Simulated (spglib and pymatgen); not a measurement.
## EuBi2 in Cmcm

Space group Cmcm (No. 63); a = 4.8347 Å, b = 17.4034 Å, c = 4.5880 Å, α = β = γ = 90.00°

| atom | site | symmetry | x | y | z |
|---|---|---|---|---|---|
| Eu | 4c | m2m | 0.0000 | 0.6020 | 0.2500 |
| Bi | 4c | m2m | 0.0000 | 0.0632 | 0.7500 |
| Bi | 4c | m2m | 0.0000 | 0.2462 | 0.2500 |

### Question
How many optical modes are there at Γ, of which symmetry, and which show in IR and Raman spectra?

### Answer
Point group mmm, 6 atoms in the primitive cell, 18 modes. Γ = 3Ag + 3B1g + 3B3g + 3B1u + 3B2u + 3B3u. Acoustic: B1u + B2u + B3u. IR active: 2B1u + 2B2u + 2B3u. Raman active: 3Ag + 3B1g + 3B3g. Silent: none. (Labels as in phonopy's character tables, standard setting.)

### Question
State what symmetry allows for the dielectric, piezoelectric and elastic tensors.

### Answer
| Item | Value |
|---|---|
| Point group | mmm |
| Centre of inversion | yes |
| Chiral (Sohncke) group | no |
| Spontaneous polarisation | forbidden |
| Dielectric tensor | 3 independent; non-zero ε11, ε22, ε33 |
| Piezoelectric tensor | all zero |
| Elastic tensor | 9 independent; non-zero C11, C12, C13, C22, C23, C33, C44, C55, C66 |

(Cartesian frame: a along x, b in the xy plane; Voigt indices.)

The structure is the DFT-relaxed one (GGA, GGA+U or r2SCAN) of Materials Project entry mp-1077479. Analysis: spglib and pymatgen, 0.01 Å.
